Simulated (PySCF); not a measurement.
Gas-phase reaction: 2 B3O3F3 + 4 H = 2 BF3.H2O + O2 + 2 B2O

Energies from PySCF (xtb for GFN2), thermal terms from the rigid-rotor harmonic-oscillator model, ideal gas at 1 bar. S°(298 K) at PBE0/def2-TZVP differs from the NASA 1993 table for B2O (+19 J/mol/K); whether the harmonic model or the table's entry is off was not settled. † marks an energy on the PBE0/def2-TZVP geometry and frequencies; other levels use their own. MP2 and CCSD(T) freeze the core. Open shells (unrestricted): H (multiplicity 2), O2 (multiplicity 3); the rest are closed-shell singlets. GFN2 has no spin-polarisation term. B3LYP is the form with VWN-RPA correlation. Adducts (BF3.H2O) have no counterpoise correction, and HF, PBE, BLYP, B3LYP and PBE0 lack dispersion. BF3.H2O: computed as isolated molecules; such fragments, hydroxides, amides, oligomers or adducts are transient or little studied in the gas. MP2 isn't extrapolated to the basis-set limit; its ΔH°(298 K) is 1624.7 kJ in def2-SVP and 1539.7 kJ in def2-TZVPP. CCSD(T) isn't extrapolated to the basis-set limit. The harmonic model lacks anharmonicity and excited electronic states, which grow with temperature; levels with a mode under 35 cm⁻¹ are left out. Strong static correlation: B2O. Internal rotation in BF3.H2O is treated as a harmonic vibration of one conformer, which makes the entropy rough. Soft modes under 120 cm⁻¹ make the harmonic entropy rough for B2O.

```
level               ΔE electronic, kJ  ΔH°(298 K), kJ  ΔS°(298 K), J/K  ΔG°(800 K), kJ
------------------  -----------------  --------------  ---------------  --------------
B3LYP/def2-TZVP†                 1356            1404              196            1252
BLYP/def2-TZVP†                  1300            1347              196            1195
CCSD(T)/def2-SVP†                1408            1455              196            1303
GFN2-xTB                         1450            1505              149            1394
MP2/def2-TZVPP†                  1492            1540              196            1387
PBE/def2-SVP                     1497            1543              146            1432
PBE/def2-TZVP†                   1404            1452              196            1300
PBE0/def2-TZVP                   1451            1499              196            1346
ωB97M-V/def2-TZVP†               1373            1421              196            1268
ωB97X-V/def2-TZVP†               1390            1438              196            1286
```
ΔH° is lowest at BLYP/def2-TZVP† and highest at PBE/def2-SVP. No reference value is set beside these.
